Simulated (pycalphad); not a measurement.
## Effect of Al content in Ta-Al

Computed with pycalphad from the COST 507 light-alloy database (1999), at 1 atm. No gas phase is included, though pure Al would boil below 2644 °C. The database dates from 1999; later assessments differ in places, in temperatures and in the compounds included. Amounts are mole fractions of atoms. Kinetics are ignored, which matters at the lower temperatures.

| alloy | liquidus (°C) | first solid | solidus (°C) | phases at 277 °C |
|---|---|---|---|---|
| Ta-3.295Al (wt.%) | 2644 | bcc | 1997 | SIGMA 0.70, bcc 0.30 |
| Ta-8.116Al (wt.%) | 1976 | SIGMA | 1652 | SIGMA 1.00 |
| Ta-15.84Al (wt.%) | 1548 | AL3TA2_H | 1547 | AL3TA2_L 0.80, SIGMA 0.20 |

Database names, with the compositions (at.%) that they take in these runs: SIGMA: Ta 57-73 Al 27-43; AL3TA2_H: Al 60 Ta 40; AL3TA2_L: Al 60 Ta 40.
